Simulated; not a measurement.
Unnamed-code run on ZrO2 (Pbca, 24 atoms in the cell): self-consistent single point.

Computed with BLYP, default PAW files made with PBE (plane waves; the unnamed code).

```
CELL_PARAMETERS angstrom
      5.52120     0.00000     0.00000
      0.00000     9.85822     0.00000
      0.00000     0.00000     5.85540
ATOMIC_POSITIONS crystal
  Zr 0.13720 0.12890 0.90280
  Zr 0.63720 0.37110 0.09720
  Zr 0.36280 0.87110 0.40280
  Zr 0.86280 0.62890 0.59720
  Zr 0.86280 0.87110 0.09720
  Zr 0.36280 0.62890 0.90280
  Zr 0.63720 0.12890 0.59720
  Zr 0.13720 0.37110 0.40280
  O  0.81650 0.00950 0.85090
  O  0.31650 0.49050 0.14910
  O  0.68350 0.99050 0.35090
  O  0.18350 0.50950 0.64910
  O  0.18350 0.99050 0.14910
  O  0.68350 0.50950 0.85090
  O  0.31650 0.00950 0.64910
  O  0.81650 0.49050 0.35090
  O  0.46340 0.23140 0.88900
  O  0.96340 0.26860 0.11100
  O  0.03660 0.76860 0.38900
  O  0.53660 0.73140 0.61100
  O  0.53660 0.76860 0.11100
  O  0.03660 0.73140 0.88900
  O  0.96340 0.23140 0.61100
  O  0.46340 0.26860 0.38900
```

Reference input (self-consistent single point, DFT, PBEsol, plane waves, default PAW files made with PBE): kpoints.mp_grid.grid = 6 3 5; hamiltonian.xc = pbesol; hamiltonian.pseudopotentials = {kind: paw} (the program's default PAW files); scf.occupations.method = methfessel_paxton; scf.occupations.width = 0.0037 Ry. This run's input differs from it in these lines:

Input for the unnamed code:
```diff
@@ -34,3 +34,3 @@
 hamiltonian:
-  xc: pbesol
+  xc: blyp
   pseudopotentials: { kind: paw }
```

Output (repeated stretches shortened):

```
SCF iter   1: F=—  HF=-42727.295689 eV  |F-HF|=—  |Δ(HF+E_count)|=         —  Δρ=2.07e-2  dr2=1.00e0  ethr=1.77e-3  ⟨swp⟩=4.8  Hψ=10905  notcnv=0  defer=17
all-band conjugate gradients solve this SCF's bands
preconditioner: auto → Resta (q_TF=auto, 2.507 Å⁻¹)
SCF iter   2: F=—  HF=-42727.057370 eV  |F-HF|=—  |Δ(HF+E_count)|=   2.38e-1  S|Δr|=    0.00e0  Δρ=5.86e-3  dr2=8.71e-2  ethr=5.22e-4  ⟨swp⟩=2.0  Hψ=4907  notcnv=0  defer=430
   [... lines left out ...]
SCF iter   6: F=—  HF=-42727.037983 eV  |F-HF|=—  |Δ(HF+E_count)|=   1.09e-7  S|Δr|=    0.00e0  Δρ=4.33e-5  dr2=5.25e-6  ethr=5.12e-9  ⟨swp⟩=2.0  Hψ=4017  notcnv=0  defer=430
SCF iter   7: F=—  HF=-42727.037982 eV  |F-HF|=—  |Δ(HF+E_count)|=   7.92e-7  S|Δr|=    0.00e0  Δρ=8.80e-6  dr2=2.61e-7  ethr=2.74e-9  ⟨swp⟩=2.0  Hψ=3579  notcnv=0  defer=430
SCF iter   8: F=-42727.037983 eV  HF=-42727.037983 eV  |F-HF|=6.37e-9  |Δ(HF+E_count)|=   1.33e-7  S|Δr|=    0.00e0  Δρ=1.96e-6  dr2=1.58e-8  ethr=5.21e-11  ⟨swp⟩=10.4  Hψ=11848  notcnv=0
SCF 1 converged in 8 iterations: F = -42727.037983 eV  dr2 = 1.58e-8
Stability not checked (fill_not_monotonic)
Free energy (F): -42727.037983 eV
Internal energy: -42727.037983 eV  (E = F + TS)
E sigma→0 (E₀):  -42727.037983 eV
Fermi energy:    10.373186 eV
--- Forces (eV/Å), atoms counted from 1 ---
  atom   1  Zr     0.11374700     0.46640693    -0.26821663
  atom   2  Zr     0.11374700    -0.46640693     0.26821663
  atom   3  Zr    -0.11374700    -0.46640693    -0.26821663
  atom   4  Zr    -0.11374700     0.46640693     0.26821663
  atom   5  Zr    -0.11374700    -0.46640693     0.26821663
   [... lines left out ...]
  atom  24  O      0.14760449     0.15923801    -0.32091911
--- Stress (GPa, compression-positive) ---
       10.668082       0.000000       0.000000
        0.000000       9.678495       0.000000
        0.000000       0.000000       8.063844
  P = ⅓ Tr σ = 9.4701 GPa (94.701 kbar)
  The stress holds the Pulay correction. Without it, at fixed plane waves, as pw.x and ABINIT print it: P = 8.7204 GPa
```

The run converged in 8 iterations. Against the reference run the pressure goes from -1.14 to 9.47 GPa, the largest force goes from 0.536 to 0.550 eV/Å and the gap on the mesh goes from 3.736 to 3.851 eV.

The starting cell was generated: these elements placed on a structure prototype, without a prior relaxation; it need not be a known phase or ordering of this composition. Its lattice was rescaled by a random factor within 2.5 % of one. With a pressure of about 9 GPa the cell is away from its equilibrium volume at this level. The unnamed code's pressure includes its estimate of the finite-basis (Pulay) stress. Without the estimate this run gives 8.72 GPa.

Cost on one core of a shared machine: roughly 70 s.
